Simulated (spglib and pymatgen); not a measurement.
La2TeI2: one structure

An unreduced description of a crystal follows.

```yaml
crystal:
  lattice:
    - [-4.56692, 2.63671, -11.10370]
    - [-2.28346, -1.31836, -11.10370]
    - [-2.28346, 1.31836, 11.10370]
  atoms:
    - { symbol: I, position: [0.76358, 0.38722, 0.56147] }
    - { symbol: I, position: [0.20323, 0.38722, 0.68218] }
    - { symbol: La, position: [0.36950, 0.38722, 0.34964] }
    - { symbol: La, position: [0.59731, 0.38722, 0.89401] }
    - { symbol: Te, position: [0.98341, 0.38722, 0.12183] }
```

**Question.** What is the symmetry of this crystal? Give space group, standard cell and sites.

**Answer.** Trigonal, point group -3m, Pearson symbol hR5; the primitive cell holds 5 atoms. Sites, in one of the equivalent choices of origin:

Space group R-3m, hexagonal axes (No. 166); a = 4.567 Å, b = 4.567 Å, c = 33.311 Å, α = 90.00°, β = 90.00°, γ = 120.00°

```json
[
 {"atom": "La", "site": "6c", "symmetry": "3m", "x": "0.0000", "y": "0.0000", "z": "0.1139"},
 {"atom": "Te", "site": "3b", "symmetry": "-3m", "x": "0.0000", "y": "0.0000", "z": "0.5000"},
 {"atom": "I", "site": "6c", "symmetry": "3m", "x": "0.0000", "y": "0.0000", "z": "0.2802"}
]
```

The structure is the DFT-relaxed one (GGA, GGA+U or r2SCAN) of Materials Project entry mp-543029. Analysis: spglib and pymatgen, 0.01 Å.
